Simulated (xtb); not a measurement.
H5B3N3 (SMILES B1[N]BNBN1), doublet, at a GFN2-xTB geometry. Base run: GFN1-xTB run with xtb 6.7.1.

Geometry (Å):
```xyz
11

B     -0.9106     1.1315     0.2908
N     -1.3770    -0.1257     0.0162
B     -0.6972    -1.2783    -0.2719
N      0.7388    -1.1155    -0.2814
B      1.3578     0.1240    -0.0160
N      0.5310     1.2314     0.2665
H     -1.5733     2.0683     0.5285
H     -1.1846    -2.3201    -0.4961
H      1.2951    -1.9314    -0.4878
H      2.5280     0.2308    -0.0297
H      0.9349     2.1351     0.4616
```
Charge 0, spin multiplicity 2.
All else is at xtb's defaults.
Base energy -16.56050 Eh.

Variants of this job, named by their change:

| change | ΔE vs base (eV) | SCF cycles | dipole (D) |
|---|---|---|---|
| base | 0.00 | 10 | 2.40 |
| charge = 0; multiplicity = 4 | 6.09 | 23 | 2.60 |
| charge = 1; multiplicity = 1 | 13.55 | 12 | - |
| charge = 2; multiplicity = 2 | 34.23 | 17 | - |
| charge = 1; multiplicity = 3 | 14.66 | 17 | - |
| charge = -1; multiplicity = 1 | -6.73 | 11 | - |
| charge = 0; multiplicity = 6 | 12.77 | 18 | 1.51 |

All states are at the same geometry, so the differences are vertical. In GFN-xTB differences between charges lack an empirical shift and aren't ionisation energies, and spin states lack spin polarisation.
